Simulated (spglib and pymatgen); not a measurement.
Space group R-3m, hexagonal axes (No. 166); a = 3.652 Å, b = 3.652 Å, c = 13.328 Å, α = 90.00°, β = 90.00°, γ = 120.00°

```json
[
 {"atom": "In", "site": "3b", "symmetry": "-3m", "x": "0.0000", "y": "0.0000", "z": "0.5000"},
 {"atom": "Hg", "site": "3a", "symmetry": "-3m", "x": "0.0000", "y": "0.0000", "z": "0.0000"}
]
```

Q: Compute the powder pattern for Fe Kα radiation (λ = 1.93735 Å).

A: Simulated powder pattern, Fe Kα, λ = 1.93735 Å (kinematic, ideal powder, no thermal factors, no anomalous dispersion; the 30 strongest lines at most, above 1 %, up to 2θ = 90°):

```json
[
 {"2θ (°)": "25.19", "d (Å)": "4.443", "I/Imax (%)": "6.6", "hkl": "(0003)"},
 {"2θ (°)": "36.70", "d (Å)": "3.077", "I/Imax (%)": "8.2", "hkl": "(1 0 -1 1)"},
 {"2θ (°)": "39.64", "d (Å)": "2.857", "I/Imax (%)": "100", "hkl": "(0 1 -1 2)"},
 {"2θ (°)": "49.96", "d (Å)": "2.294", "I/Imax (%)": "53", "hkl": "(1 0 -1 4)"},
 {"2θ (°)": "51.71", "d (Å)": "2.221", "I/Imax (%)": "16", "hkl": "(0006)"},
 {"2θ (°)": "56.76", "d (Å)": "2.038", "I/Imax (%)": "2.7", "hkl": "(0 1 -1 5)"},
 {"2θ (°)": "64.09", "d (Å)": "1.826", "I/Imax (%)": "26", "hkl": "(1 1 -2 0)"},
 {"2θ (°)": "70.00", "d (Å)": "1.689", "I/Imax (%)": "3.1", "hkl": "(1 1 -2 3)"},
 {"2θ (°)": "72.86", "d (Å)": "1.631", "I/Imax (%)": "1.4", "hkl": "(1 0 -1 7)"},
 {"2θ (°)": "76.18", "d (Å)": "1.570", "I/Imax (%)": "1.3", "hkl": "(0 2 -2 1)"},
 {"2θ (°)": "78.05", "d (Å)": "1.538", "I/Imax (%)": "15", "hkl": "(2 0 -2 2)"},
 {"2θ (°)": "82.17", "d (Å)": "1.474", "I/Imax (%)": "14", "hkl": "(0 1 -1 8)"},
 {"2θ (°)": "85.39", "d (Å)": "1.428", "I/Imax (%)": "13", "hkl": "(0 2 -2 4)"},
 {"2θ (°)": "86.75", "d (Å)": "1.410", "I/Imax (%)": "25", "hkl": "(1 1 -2 6)"}
]
```

The structure is the DFT-relaxed one (GGA, GGA+U or r2SCAN) of Materials Project entry mp-20132. (spglib and pymatgen; tolerance 0.01 Å.)
